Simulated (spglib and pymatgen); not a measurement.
# Cd₈Au₅ in I-43m

Space group I-43m (No. 217); a = 10.020 Å, b = 10.020 Å, c = 10.020 Å, α = 90.00°, β = 90.00°, γ = 90.00°

```
atom  site  symmetry       x       y       z
----  ----  --------  ------  ------  ------
Cd      8c       .3m  0.3912  0.3912  0.3912
Cd     24g       ..m  0.1868  0.1868  0.4635
Au      8c       .3m  0.1754  0.1755  0.1754
Au     12e      2.mm  0.0000  0.0000  0.3592
```

Q: Do the factor-group analysis of the Γ-point phonons.

A: Point group -43m, 26 atoms in the primitive cell, 78 modes. Γ = 5A1 + A2 + 6E + 8T1 + 12T2. Acoustic: T2. IR active: 11T2. Raman active: 5A1 + 6E + 11T2. Silent: A2 + 8T1. (Labels as in phonopy's character tables, standard setting.)

Q: Can this crystal be polar, piezoelectric or chiral, and how many independent tensor components has it?

A: 
```
Property                                                                               Result
------------------------  -------------------------------------------------------------------
Point group                                                                              -43m
Centre of inversion                                                                        no
Chiral (Sohncke) group                                                                     no
Spontaneous polarisation                                                            forbidden
Dielectric tensor                                       1 independent; non-zero ε11, ε22, ε33
Piezoelectric tensor                                    1 independent; non-zero d14, d25, d36
Elastic tensor            3 independent; non-zero C11, C12, C13, C22, C23, C33, C44, C55, C66
```

(Cartesian frame: a along x, b in the xy plane; Voigt indices.)

The structure is the DFT-relaxed one (GGA, GGA+U or r2SCAN) of Materials Project entry mp-1193415. Worked out with spglib and pymatgen to 0.01 Å.
